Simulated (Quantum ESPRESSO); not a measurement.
Output of a Quantum ESPRESSO run (abridged):

```
     G-vector sticks info
     --------------------
     sticks:   dense  smooth     PW     G-vecs:    dense   smooth      PW
     Sum         973     489    145                22743     8121    1365

     bravais-lattice index     =            1
     lattice parameter (alat)  =       5.5156  a.u.
     unit-cell volume          =     167.7947 (a.u.)^3
     number of atoms/cell      =            2
     number of atomic types    =            2
     number of electrons       =        19.00
     number of Kohn-Sham states=           14
     kinetic-energy cutoff     =      50.0000  Ry
     charge density cutoff     =     400.0000  Ry
     scf convergence threshold =      1.0E-10
     mixing beta               =       0.5000
     number of iterations used =            8  plain     mixing
     Exchange-correlation=  SLA  PZ   NOGX NOGC
                           (   1   1   0   0   0   0   0)

     crystal axes: (cart. coord. in units of alat)
               a(1) = (   1.000000   0.000000   0.000000 )
               a(2) = (   0.000000   1.000000   0.000000 )
               a(3) = (   0.000000   0.000000   1.000000 )

     reciprocal axes: (cart. coord. in units 2 pi/alat)
               b(1) = (  1.000000  0.000000  0.000000 )
               b(2) = (  0.000000  1.000000  0.000000 )
               b(3) = (  0.000000  0.000000  1.000000 )

     ./al_lda_v1.uspp.F.UPF
     Pseudo is Ultrasoft + core correction, Zval =  3.0
     Using radial grid of  893 points,  3 beta functions with:
     Q(r) pseudized with  8 coefficients,  rinner =    0.900   0.900   0.900
                                                       0.900   0.900

     ./fe_lda_v1.5.uspp.F.UPF
     Pseudo is Ultrasoft + core correction, Zval = 16.0
     Using radial grid of  861 points,  6 beta functions with:
     Q(r) pseudized with  8 coefficients,  rinner =    1.000   1.000   1.000
                                                       1.000   1.000

     atomic species   valence    mass     pseudopotential
     Al                3.00    26.98150     Al( 1.00)
     Fe               16.00    55.84500     Fe( 1.00)

     48 Sym. Ops., with inversion, found

     point group O_h (m-3m)
     there are 10 classes
   Cartesian axes

     site n.     atom                  positions (alat units)
         1        Al     tau(   1) = (   0.5000000   0.5000000   0.5000000  )
         2        Fe     tau(   2) = (   0.0000000   0.0000000   0.0000000  )

   Crystallographic axes

     site n.     atom                  positions (cryst. coord.)
         1        Al     tau(   1) = (  0.5000000  0.5000000  0.5000000  )
         2        Fe     tau(   2) = (  0.0000000  0.0000000  0.0000000  )

     number of k points=    56  Fermi-Dirac smearing, width (Ry)=  0.0073
                       cart. coord. in units 2pi/alat
        k(    1) = (   0.0000000   0.0000000   0.0000000), wk =   0.0015026
        k(    2) = (   0.0000000   0.0000000   0.0909091), wk =   0.0090158
        k(    3) = (   0.0000000   0.0000000   0.1818182), wk =   0.0090158
   [... 53 lines left out ...]

     Dense  grid:    22743 G-vectors     FFT dimensions: (  36,  36,  36)

     Smooth grid:     8121 G-vectors     FFT dimensions: (  25,  25,  25)

     Initial potential from superposition of free atoms

     starting charge      17.9978, renormalised to      19.0000

     Self-consistent Calculation

     iteration #  1     ecut=    50.00 Ry     beta= 0.50
     Davidson diagonalization with overlap

---- Real-time Memory Report at c_bands before calling an iterative solver
           112 MiB given to the printing process from OS
            33 MiB allocation reported by mallinfo(arena+hblkhd)
------------------
     ethr =  1.00E-02,  avg # of iterations =  3.8

     total energy              =    -255.01762595 Ry
     estimated scf accuracy    <       3.60710516 Ry

     iteration #  2     ecut=    50.00 Ry     beta= 0.50
     Davidson diagonalization with overlap

---- Real-time Memory Report at c_bands before calling an iterative solver
           146 MiB given to the printing process from OS
            55 MiB allocation reported by mallinfo(arena+hblkhd)
------------------
     ethr =  1.00E-02,  avg # of iterations =  3.0

     total energy              =    -255.52151375 Ry
     estimated scf accuracy    <      16.40561930 Ry

     iteration #  3     ecut=    50.00 Ry     beta= 0.50
     Davidson diagonalization with overlap

---- Real-time Memory Report at c_bands before calling an iterative solver
           146 MiB given to the printing process from OS
            56 MiB allocation reported by mallinfo(arena+hblkhd)
------------------
     ethr =  1.00E-02,  avg # of iterations =  2.1

     total energy              =    -257.03814297 Ry
     estimated scf accuracy    <       0.10220442 Ry

   [... 9 blocks of this kind left out ...]

     iteration # 13     ecut=    50.00 Ry     beta= 0.50
     Davidson diagonalization with overlap

---- Real-time Memory Report at c_bands before calling an iterative solver
           147 MiB given to the printing process from OS
            57 MiB allocation reported by mallinfo(arena+hblkhd)
------------------
     ethr =  4.29E-11,  avg # of iterations =  2.0

     total energy              =    -257.00340045 Ry
     estimated scf accuracy    <          2.1E-10 Ry

     iteration # 14     ecut=    50.00 Ry     beta= 0.50
     Davidson diagonalization with overlap

---- Real-time Memory Report at c_bands before calling an iterative solver
           147 MiB given to the printing process from OS
            57 MiB allocation reported by mallinfo(arena+hblkhd)
------------------
     ethr =  1.08E-12,  avg # of iterations =  1.8

     End of self-consistent calculation

          k = 0.0000 0.0000 0.0000 (  1021 PWs)   bands (ev):

   -72.6580 -39.1290 -39.1290 -39.1290   2.6660  10.6382  10.6382  12.8754
    12.8754  12.8754  18.8296  18.8296  18.8296  22.0580

     occupation numbers
     1.0000   1.0000   1.0000   1.0000   1.0000   1.0000   1.0000   0.2063
     0.2063   0.2063   0.0000   0.0000   0.0000   0.0000

          k = 0.0000 0.0000 0.0909 (  1001 PWs)   bands (ev):

   -72.6577 -39.1333 -39.1286 -39.1286   2.8162  10.6161  10.6813  12.7811
    12.7811  12.8847  17.7049  19.0519  19.0519  22.0205

     occupation numbers
     1.0000   1.0000   1.0000   1.0000   1.0000   1.0000   1.0000   0.4003
     0.4003   0.1915   0.0000   0.0000   0.0000   0.0000

   [... 54 blocks of this kind left out ...]

     the Fermi energy is    12.7407 ev

!    total energy              =    -257.00340045 Ry
     estimated scf accuracy    <          6.0E-11 Ry
     smearing contrib. (-TS)   =      -0.00727492 Ry
     internal energy E=F+TS    =    -256.99612553 Ry

     The total energy is F=E-TS. E is the sum of the following terms:
     one-electron contribution =    -164.92979093 Ry
     hartree contribution      =      91.31998297 Ry
     xc contribution           =     -33.10898866 Ry
     ewald contribution        =    -150.27732891 Ry

     convergence has been achieved in  14 iterations

     Forces acting on atoms (cartesian axes, Ry/au):

     atom    1 type  1   force =     0.00000000    0.00000000    0.00000000
     atom    2 type  2   force =     0.00000000    0.00000000    0.00000000

     Total force =     0.000000     Total SCF correction =     0.000000

          total   stress  (Ry/bohr**3)                   (kbar)     P=     -179.87
  -0.00122270   0.00000000   0.00000000         -179.87        0.00        0.00
   0.00000000  -0.00122270   0.00000000            0.00     -179.87        0.00
   0.00000000   0.00000000  -0.00122270            0.00        0.00     -179.87

   JOB DONE.
```

Task: Reconstruct the input of this run.

Result: Other spellings and defaults could give the same log, and not every line can be read from it. The input that was run (DFT, LDA (PZ), plane waves, GBRV 1.5 ultrasoft (LDA) pseudopotentials):

```fortran
&control
  calculation = 'scf',
  prefix = 'scf',
  outdir = './tmp',
  pseudo_dir = './',
  verbosity = 'high',
  tprnfor = .true.,
  tstress = .true.,
/
&system
  ibrav = 1,
  A = 2.918730000,
  nat = 2,
  ntyp = 2,
  ecutwfc = 50,
  ecutrho = 400,
  occupations = 'smearing',
  smearing = 'fd',
  degauss = 0.0073499,
/
&electrons
  conv_thr = 1.0d-10,
  mixing_beta = 0.5,
/
ATOMIC_SPECIES
Al    26.9815  al_lda_v1.uspp.F.UPF
Fe    55.8450  fe_lda_v1.5.uspp.F.UPF
ATOMIC_POSITIONS bohr
Al    2.757800166    2.757800166    2.757800166
Fe    0.000000000    0.000000000    0.000000000
K_POINTS automatic
11 11 11  0 0 0
```

The starting cell has typed, rounded lattice constants, without a prior relaxation at this level. Its lattice was rescaled by up to half a per cent. Spin polarisation is off. With a pressure of about -18 GPa the cell is away from its equilibrium volume at this level.
